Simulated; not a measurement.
DFT, PBE, plane waves, the program's default PAW files: CaPdF6, atoms displaced (from the phase in space group 148, mp-7922) (F6CaPd), 8 atoms. Basis and mesh were picked for this test and aren't claimed converged.

| Property | Value |
|---|---|
| cell | 5.72, 5.72, 5.72 Å; 53.4, 53.4, 53.4° |
| distance to the nearest atom | 1.83 to 2.20 Å |
| task | single point |
| k mesh | 4×4×4 |
| hamiltonian.xc | pbe |
| kind of files | paw |
| scf.occupations.method | fermi_dirac |
| scf.occupations.width | 0.05 eV |
| output.forces | true |
| binding of workers (--pin) | off |
| k-point pools (--kpoint-pools) | 1 |
| memory maximum (--max-ram) | 8GiB |
| accuracy | medium (default) |
| basis.precision | auto (default) |
| basis.xc_grid | 2 (default) |
| scf.eigensolver.kind | auto (default) |
| scf.mixing.algorithm | auto (default) |
| scf.mixing.preconditioner | auto (default) |
| scf.convergence.dr2_threshold | 1.11968e-07 (default) |
| scf.lower_state_search | light (default) |
| k-points after symmetry | 36 |
| bands at the start | 43 |
| electrons | 70 |
| plane waves at Γ | 2201 |
| cutoff (eV) | 420 |
| FFT grid | 40×40×40 |
| symmetry operations | 1 |

One run each. The counts of a restarted run leave out the earlier run.

All on 4 threads. Base settings, kept where nothing else is said: earlier_run = none (default) (scf.initial_density.chi_scale, scf.initial_density.normalization, checkpoint.read, checkpoint.density_extrapolation, kpoints.initial_grid not set). The settings tried:
- checkpoint.read = first.ck, earlier_run = first_atom_moved_ang=0.1 orbitals_saved=false
- checkpoint.read = first.ck, earlier_run = first_atom_moved_ang=0 orbitals_saved=false scf.convergence.dr2_threshold=0.001
- checkpoint.read = first.ck, earlier_run = first_atom_moved_ang=0 orbitals_saved=false kpoints.mp_grid.grid=2×2×2
- checkpoint.read = first.ck, earlier_run = first_atom_moved_ang=0 orbitals_saved=true scf.convergence.dr2_threshold=0.001
- scf.initial_density.chi_scale = 0, scf.initial_density.normalization = cell
- kpoints.initial_grid = auto
- checkpoint.read = first.ck, earlier_run = first_atom_moved_ang=0 orbitals_saved=false hamiltonian.xc=lda
- checkpoint.read = first.ck, earlier_run = first_atom_moved_ang=0.03 orbitals_saved=true, checkpoint.density_extrapolation = none
- checkpoint.read = first.ck, earlier_run = first_atom_moved_ang=0.1 orbitals_saved=false, checkpoint.density_extrapolation = follow_atoms
- checkpoint.read = first.ck, earlier_run = first_atom_moved_ang=0.1 orbitals_saved=false, checkpoint.density_extrapolation = none
- the base settings
- checkpoint.read = first.ck, earlier_run = first_atom_moved_ang=0.03 orbitals_saved=false
- checkpoint.read = first.ck, earlier_run = first_atom_moved_ang=0.3 orbitals_saved=false
- scf.initial_density.chi_scale = 0.1

Q: Predict which of these converge in the fewest SCF iterations (all cycles of the run, searches included).

A: Fewest SCF iterations (all cycles of the run, searches included), with those close behind: checkpoint.read = first.ck, earlier_run = first_atom_moved_ang=0 orbitals_saved=false scf.convergence.dr2_threshold=0.001 (4); checkpoint.read = first.ck, earlier_run = first_atom_moved_ang=0 orbitals_saved=true scf.convergence.dr2_threshold=0.001 (4); checkpoint.read = first.ck, earlier_run = first_atom_moved_ang=0 orbitals_saved=false kpoints.mp_grid.grid=2×2×2 (4); the base settings (7); checkpoint.read = first.ck, earlier_run = first_atom_moved_ang=0.03 orbitals_saved=false (7). Most among those that reach the base run's result: checkpoint.read = first.ck, earlier_run = first_atom_moved_ang=0.1 orbitals_saved=false, checkpoint.density_extrapolation = none (13); kpoints.initial_grid = auto (12); scf.initial_density.chi_scale = 0, scf.initial_density.normalization = cell (12); scf.initial_density.chi_scale = 0.1 (12); checkpoint.read = first.ck, earlier_run = first_atom_moved_ang=0.03 orbitals_saved=true, checkpoint.density_extrapolation = none (11). All converged.

| setting | SCF iterations (all cycles of the run, searches included) | applications of H to a band | end |
|---|---|---|---|
| checkpoint.read = first.ck, earlier_run = first_atom_moved_ang=0 orbitals_saved=false scf.convergence.dr2_threshold=0.001 | 4 | 24279 | converged |
| checkpoint.read = first.ck, earlier_run = first_atom_moved_ang=0 orbitals_saved=true scf.convergence.dr2_threshold=0.001 | 4 | 17662 | converged |
| checkpoint.read = first.ck, earlier_run = first_atom_moved_ang=0 orbitals_saved=false kpoints.mp_grid.grid=2×2×2 | 4 | 22756 | converged |
| the base settings | 7 | 25901 | converged |
| checkpoint.read = first.ck, earlier_run = first_atom_moved_ang=0.03 orbitals_saved=false | 7 | 27661 | converged |
| checkpoint.read = first.ck, earlier_run = first_atom_moved_ang=0 orbitals_saved=false hamiltonian.xc=lda | 8 | 29315 | converged |
| checkpoint.read = first.ck, earlier_run = first_atom_moved_ang=0.1 orbitals_saved=false | 9 | 32587 | converged |
| checkpoint.read = first.ck, earlier_run = first_atom_moved_ang=0.3 orbitals_saved=false | 9 | 32618 | converged |
| checkpoint.read = first.ck, earlier_run = first_atom_moved_ang=0.1 orbitals_saved=false, checkpoint.density_extrapolation = follow_atoms | 9 | 32587 | converged |
| checkpoint.read = first.ck, earlier_run = first_atom_moved_ang=0.03 orbitals_saved=true, checkpoint.density_extrapolation = none | 11 | 31857 | converged |
| scf.initial_density.chi_scale = 0.1 | 12 | 40748 | converged |
| scf.initial_density.chi_scale = 0, scf.initial_density.normalization = cell | 12 | 40309 | converged |
| kpoints.initial_grid = auto | 12 | 28309 | converged |
| checkpoint.read = first.ck, earlier_run = first_atom_moved_ang=0.1 orbitals_saved=false, checkpoint.density_extrapolation = none | 13 | 44129 | converged |

Keys are those of the program.
